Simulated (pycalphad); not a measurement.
CALPHAD calculation (pycalphad, COST 507 light-alloy database (1999)), 1 atm. The data set is of 1999 and partly superseded. Diffusion is slow at the low end, where real alloys seldom reach equilibrium.

Molar enthalpy of Mo-0.1599Ti (wt.%) in equilibrium (SER reference):

```
T (K)  H (kJ/mol)  phases
-----  ----------  ------
3100       135.65  liquid
3025       132.45  liquid
2950       129.25  liquid
2875        88.45     bcc
2800        84.58     bcc
2650        77.25     bcc
2500        70.41     bcc
2350        64.01     bcc
2200        57.99     bcc
2050        52.30     bcc
1900        46.90     bcc
1750        41.75     bcc
1600        36.81     bcc
1450        32.06     bcc
1300        27.46     bcc
1150        23.01     bcc
1000        18.68     bcc
850         14.46     bcc
700         10.35     bcc
550          6.36     bcc
```

Cooling from 2950 K to 2875 K, across the freezing range, releases 40.8 kJ/mol, or 426 J/g. The slope is 43 J/(mol K) in the liquid and 52 J/(mol K) just below the solidus, where it includes any heat of precipitation. Liquidus 2894 K, solidus 2893 K. Changes were sought between steps of 75 K, so a narrower field can be missed.
